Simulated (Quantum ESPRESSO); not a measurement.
```
CELL_PARAMETERS angstrom
      0.00000     5.64144     5.81239
      5.64144     0.00000     5.81239
      5.64144     5.64144     0.00000
ATOMIC_POSITIONS crystal
  K  0.75000 0.75000 0.75000
  K  0.25000 0.25000 0.25000
  K  0.50000 0.50000 0.50000
  Sc 0.00000 0.00000 0.00000
  Br 0.76792 0.23208 0.23208
  Br 0.23208 0.76792 0.76792
  Br 0.23208 0.76792 0.23208
  Br 0.76792 0.23208 0.76792
  Br 0.22972 0.22972 0.77028
  Br 0.77028 0.77028 0.22972
```
The cell was made here from a computed Materials Project entry: strained by +2 % along the cube axis and by -1 % across it, atoms relaxed (PBE without dispersion, pw.x of a modified build of Quantum ESPRESSO, symmetry kept). The parent is K3ScBr6 in Fm-3m; whether this form has been observed was not checked. Stability against distortions was not tested. The run has no spin polarisation.

A lattice sum over point charges, one formal value an element (K +1, Sc +3, Br -1), with no Sternheimer factor, costs far less than a self-consistent run. Taken along the main axis of each site's self-consistent tensor, it gives:

```
site                    V along that axis, point charges (a.u.)
----------------------  ---------------------------------------
K2 (atom 3)                                               0.002
Sc (atom 4)                                               0.002
Br1 (atoms 5, 6, 7, 8)                                    0.043
Br2 (atoms 9, 10)                                         0.039
```

**Question.** How do the values of the PAW reconstruction of the field gradient on a scalar-relativistic PBE ground state (Quantum ESPRESSO, JTH datasets) compare?

**Answer.** 
```tsv
site	Vzz, PAW (a.u.)	PAW over point charges
K2	0.072	–
Sc	0.104	–
Br1	0.989	23
Br2	1.100	28
```
  Cores are frozen. Against all-electron runs on small test molecules, this scheme's |Vzz| missed by +10 % on K, −11 % on Sc, −5 % on Br.
